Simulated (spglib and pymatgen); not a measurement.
## Fe2Re3 in P4₁32

Space group P4₁32 (No. 213); a = 6.4302 Å, b = 6.4302 Å, c = 6.4302 Å, α = 90.00°, β = 90.00°, γ = 90.00°

```
atom  site  symmetry       x       y       z
----  ----  --------  ------  ------  ------
Fe      8c       .3.  0.1894  0.1894  0.1894
Re     12d       ..2  0.0510  0.1250  0.8010
```

In the conventional cell, repeated periodically, the Fe atom at (0.1894, 0.1894, 0.1894) of the first cell is replaced by Sc; no atom relaxes.

**Question.** Which space group has the crystal after this change?

**Answer.** Trigonal, point group 3 (order 3, from 24), Pearson symbol hR20. Sites in one of the equivalent settings:

Space group R3, hexagonal axes (No. 146); a = b = 9.094 Å, c = 11.137 Å, α = β = 90.00°, γ = 120.00°

```tsv
atom	site	symmetry	x	y	z
Fe	9b	1	0.0404	0.5808	0.2702
Fe	9b	1	0.2929	0.2071	0.1465
Fe	3a	3.	0.0000	0.0000	0.5606
Sc	3a	3.	0.0000	0.0000	0.1894
Re	9b	1	0.5739	0.5739	0.8750
Re	9b	1	0.4753	0.2007	0.3257
Re	9b	1	0.1760	0.1760	0.3750
Re	9b	1	0.5340	0.1420	0.0910
```

The structure is the DFT-relaxed one (GGA, GGA+U or r2SCAN) of Materials Project entry mp-639789. Analysis: spglib and pymatgen, 0.01 Å.
